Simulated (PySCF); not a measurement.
Gas-phase reaction: BO + B → B2O

Computed with PySCF and rigid-rotor harmonic-oscillator thermochemistry at 1 bar. The comparison is the NASA 1993 polynomial table, which mixes measured and estimated data. After a fit of one offset per element over all species, the range-separated, M06-2X, PBE0/def2-QZVP and CCSD(T)/def2-TZVPP enthalpies, where run, lie to one side of the table for BO (+18 kJ/mol), B2O (+77 kJ/mol): a fault of the table's entry, another state or a shared error of the levels is possible; this was not checked at source. † marks an energy on the PBE0/def2-TZVP geometry and frequencies; other levels use their own. Open shells (unrestricted): BO (multiplicity 2), B (multiplicity 2); the rest are closed-shell singlets. Spin-orbit splitting is ignored; it lowers the true energy and changes the entropy of B. For this reaction the table lies outside the span of B3LYP, CCSD(T), M06-2X, MP2, PBE0, r2SCAN, ωB97M-V, ωB97X-V in their largest bases here; which side is off was not settled. Strong static correlation: B2O. The table's entry may be an old estimate for BO, B2O (not checked at source).

PBE/def2-SVP gives ΔH°(298 K) = -391.2 kJ.

What does PBE0/def2-SVP† give, and where does the table lie?

PBE0/def2-SVP†: -395.3 kJ. Table: -463.8 kJ.
